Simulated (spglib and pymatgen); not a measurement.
A powder of BaYbCo4O7 is trigonal.

Simulated powder pattern, Ag Kα, λ = 0.560885 Å (kinematic, ideal powder, no thermal factors, no anomalous dispersion; the 18 strongest lines at most, above 1 %, up to 2θ = 30°):

```json
[
 {"2θ (°)": "8.60", "I/Imax (%)": "22"},
 {"2θ (°)": "10.18", "I/Imax (%)": "57"},
 {"2θ (°)": "11.11", "I/Imax (%)": "87"},
 {"2θ (°)": "11.97", "I/Imax (%)": "100"},
 {"2θ (°)": "12.17", "I/Imax (%)": "66"},
 {"2θ (°)": "16.81", "I/Imax (%)": "22"},
 {"2θ (°)": "17.67", "I/Imax (%)": "16"},
 {"2θ (°)": "18.23", "I/Imax (%)": "49"},
 {"2θ (°)": "18.77", "I/Imax (%)": "31"},
 {"2θ (°)": "19.69", "I/Imax (%)": "45"},
 {"2θ (°)": "20.43", "I/Imax (%)": "41"},
 {"2θ (°)": "22.21", "I/Imax (%)": "17"},
 {"2θ (°)": "23.31", "I/Imax (%)": "23"},
 {"2θ (°)": "27.14", "I/Imax (%)": "15"},
 {"2θ (°)": "27.34", "I/Imax (%)": "14"},
 {"2θ (°)": "27.52", "I/Imax (%)": "14"},
 {"2θ (°)": "27.88", "I/Imax (%)": "17"},
 {"2θ (°)": "28.52", "I/Imax (%)": "13"}
]
```

### Question
Index the lines and give the lattice centring and cell parameters.

### Answer
Centring P, a = 6.3244 Å, b = 6.3244 Å, c = 10.2436 Å, α = 90.00°, β = 90.00°, γ = 120.00°. Lines: 8.60° (1 0 -1 2), 10.18° (1 1 -2 0), 11.11° (1 0 -1 3), 11.97° (1 1 -2 2)+(2 -1 -1 2), 12.17° (2 0 -2 1), 16.81° (1 0 -1 5)+(2 1 -3 2), 17.67° (3 0 -3 0), 18.23° (2 1 -3 3)+(3 -1 -2 3), 18.77° (3 0 -3 2), 19.69° (2 0 -2 5), 20.43° (2 2 -4 0), 22.21° (3 -1 -2 5)+(2 1 -3 5), 23.31° (4 -1 -3 3)+(3 1 -4 3), 27.14° (4 1 -5 0)+(3 -1 -2 7), 27.34° (1 1 -2 8)+(2 -1 -1 8), 27.52° (3 2 -5 3)+(5 -2 -3 3), 27.88° (5 -1 -4 2)+(4 1 -5 2), 28.52° (4 0 -4 5). The structure behind the pattern has space group P31c (No. 159); the lines alone need not fix it.

Structure: Materials Project mp-22245, relaxed with DFT. Worked out with spglib and pymatgen to 0.01 Å.
